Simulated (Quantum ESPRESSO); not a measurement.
## Quadrupole interaction in Mg$_{2}$P$_{2}$O$_{7}$

```yaml
crystal:
  lattice:
    - [3.22015, -4.13844, 0.00000]
    - [3.22015, 4.13844, 0.00000]
    - [-1.05229, 0.00000, 4.37320]
  atoms:
    - { symbol: Mg, position: [0.68793, 0.31207, 0.50000] }
    - { symbol: Mg, position: [0.31207, 0.68793, 0.50000] }
    - { symbol: P, position: [0.78009, 0.78009, 0.09325] }
    - { symbol: P, position: [0.21991, 0.21991, 0.90675] }
    - { symbol: O, position: [0.92560, 0.62126, 0.27967] }
    - { symbol: O, position: [0.07440, 0.37874, 0.72033] }
    - { symbol: O, position: [0.37874, 0.07440, 0.72033] }
    - { symbol: O, position: [0.62126, 0.92560, 0.27967] }
    - { symbol: O, position: [0.00000, 0.00000, 0.00000] }
    - { symbol: O, position: [0.61907, 0.61907, 0.78722] }
    - { symbol: O, position: [0.38093, 0.38093, 0.21278] }
```
The cell comes from the Materials Project (a computed structure). It is Mg2P2O7 in C2/m; whether this form has been observed was not checked. Stability against distortions was not tested. Forces on the atoms reach 0.63 eV/Å at this level.

Principal values are ordered |Vxx| ≤ |Vyy| ≤ |Vzz|, η = (Vxx − Vyy)/Vzz, and C_Q = eQVzz/h is given by its size. Cores are frozen. Against all-electron runs on small test molecules, this scheme's |Vzz| missed by −2 to +6 % on O. Mg, P had no test against all-electron runs.

Quadrupole moments taken as inputs (sizes, barn, from the tables of PySCF and pymatgen): ²⁵Mg 0.199, ¹⁷O 0.0256.

Q: What do the calculations give at each independent site (field gradients by PBE PAW (JTH datasets; density from pw.x of a modified build of Quantum ESPRESSO, gradients reconstructed from it by a script), 22.5 Ha, k-mesh 5×5×5 through Γ)?

A: 
```tsv
site	site symmetry	Vzz (a.u.)	η_Q	∣C_Q∣ (MHz)
Mg (atoms 1, 2)	2	0.197	0.08	9.20 (²⁵Mg)
P (atoms 3, 4)	m	0.703	0.07	–
O1 (atoms 5, 6, 7, 8)	1	0.911	0.45	5.48 (¹⁷O)
O2 (atom 9)	2/m	1.535	0.09	9.23 (¹⁷O)
O3 (atoms 10, 11)	m	0.947	0.38	5.70 (¹⁷O)
```
